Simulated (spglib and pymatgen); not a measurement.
Space group P2₁/c (No. 14); a = 5.730 Å, b = 9.139 Å, c = 11.395 Å, α = 90.00°, β = 119.56°, γ = 90.00°

```json
[
 {"atom": "Cs", "site": "4e", "symmetry": "1", "x": "0.5473", "y": "0.4978", "z": "0.2803"},
 {"atom": "Li", "site": "4e", "symmetry": "1", "x": "0.8489", "y": "0.3129", "z": "0.0871"},
 {"atom": "Cr", "site": "4e", "symmetry": "1", "x": "0.1874", "y": "0.2095", "z": "0.4259"},
 {"atom": "O", "site": "4e", "symmetry": "1", "x": "0.1207", "y": "0.2696", "z": "0.2743"},
 {"atom": "O", "site": "4e", "symmetry": "1", "x": "0.4939", "y": "0.2346", "z": "0.0411"},
 {"atom": "O", "site": "4e", "symmetry": "1", "x": "0.1760", "y": "0.0283", "z": "0.4246"},
 {"atom": "O", "site": "4e", "symmetry": "1", "x": "0.0360", "y": "0.7763", "z": "0.0343"}
]
```

Primitive lattice vectors (Å):
```
 5.7298   0.0000   0.0000
 0.0000   9.1390   0.0000
-5.6214   0.0000   9.9116
```

Task: Compute the reciprocal basis b1, b2, b3 (a_i·b_j = 2π δ_ij).

Result: rows in 1/Å:
```
1.0966  0.0000  0.6219
0.0000  0.6875  0.0000
0.0000  0.0000  0.6339
```

Zone volume 0.4779 Å⁻³.

Task: How many irreducible k-points remain of a Γ-centred 7×4×4 mesh, with time reversal?

Result: 45 of 112.

The structure is the DFT-relaxed one (GGA, GGA+U or r2SCAN) of Materials Project entry mp-561778. Analysis: spglib and pymatgen, 0.01 Å.
